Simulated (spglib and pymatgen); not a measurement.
This cell was written in a non-standard basis with a shifted origin.

```cif
data_Sc2Te4Tl2
_chemical_formula_sum 'Sc2 Te4 Tl2'
_space_group_name_H-M_alt 'P 1'
_space_group_IT_number 1
_cell_length_a 24.21950
_cell_length_b 9.46202
_cell_length_c 8.44183
_cell_angle_alpha 153.149
_cell_angle_beta 163.005
_cell_angle_gamma 31.437
loop_
_space_group_symop_operation_xyz
  'x, y, z'
loop_
_atom_site_label
_atom_site_type_symbol
_atom_site_fract_x
_atom_site_fract_y
_atom_site_fract_z
_atom_site_occupancy
Sc1 Sc 0.49950 0.95648 0.30904 1
Sc2 Sc 0.99950 0.45648 0.30904 1
Te1 Te 0.76502 0.95648 0.30904 1
Te2 Te 0.73398 0.45648 0.30904 1
Te3 Te 0.23398 0.95648 0.30904 1
Te4 Te 0.26502 0.45648 0.30904 1
Tl1 Tl 0.99950 0.95648 0.30904 1
Tl2 Tl 0.49950 0.45648 0.30904 1
```

Question: What is the symmetry of this crystal? Give space group, standard cell and sites.

Answer: Trigonal, point group -3m, Pearson symbol hR4; the primitive cell holds 4 atoms. Sites, in one of the equivalent choices of origin:

Space group R-3m, hexagonal axes (No. 166); a = 4.274 Å, b = 4.274 Å, c = 24.220 Å, α = 90.00°, β = 90.00°, γ = 120.00°

```csv
atom,site,symmetry,x,y,z
Sc,3a,-3m,0.0000,0.0000,0.0000
Tl,3b,-3m,0.0000,0.0000,0.5000
Te,6c,3m,0.0000,0.0000,0.2655
```

Structure: Materials Project mp-13314, relaxed with DFT. By spglib and pymatgen, symprec 0.01 Å.
